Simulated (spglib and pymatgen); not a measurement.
```yaml
crystal:
  lattice:
    - [0.00000, 5.42580, 5.42580]
    - [5.42580, 0.00000, 5.42580]
    - [5.42580, 5.42580, 0.00000]
  atoms:
    - { symbol: Cs, position: [0.75000, 0.75000, 0.75000] }
    - { symbol: Cs, position: [0.25000, 0.25000, 0.25000] }
    - { symbol: Ag, position: [0.50000, 0.50000, 0.50000] }
    - { symbol: Sb, position: [0.00000, 0.00000, 0.00000] }
    - { symbol: Cl, position: [0.75360, 0.24640, 0.24640] }
    - { symbol: Cl, position: [0.24640, 0.75360, 0.75360] }
    - { symbol: Cl, position: [0.24640, 0.75360, 0.24640] }
    - { symbol: Cl, position: [0.75360, 0.24640, 0.75360] }
    - { symbol: Cl, position: [0.24640, 0.24640, 0.75360] }
    - { symbol: Cl, position: [0.75360, 0.75360, 0.24640] }
```

Problem. Convert this structure to an XYZ file.

Solution. 
```xyz
10
Lattice="0.0000 5.4258 5.4258 5.4258 0.0000 5.4258 5.4258 5.4258 0.0000" Properties=species:S:1:pos:R:3 pbc="T T T"
Cs     8.1387     8.1387     8.1387
Cs     2.7129     2.7129     2.7129
Ag     5.4258     5.4258     5.4258
Sb     0.0000     0.0000     0.0000
Cl     2.6738     5.4258     5.4258
Cl     8.1778     5.4258     5.4258
Cl     5.4258     2.6738     5.4258
Cl     5.4258     8.1778     5.4258
Cl     5.4258     5.4258     2.6738
Cl     5.4258     5.4258     8.1778
```

Structure: Materials Project mp-1112940, relaxed with DFT. Analysis: spglib and pymatgen, 0.01 Å.
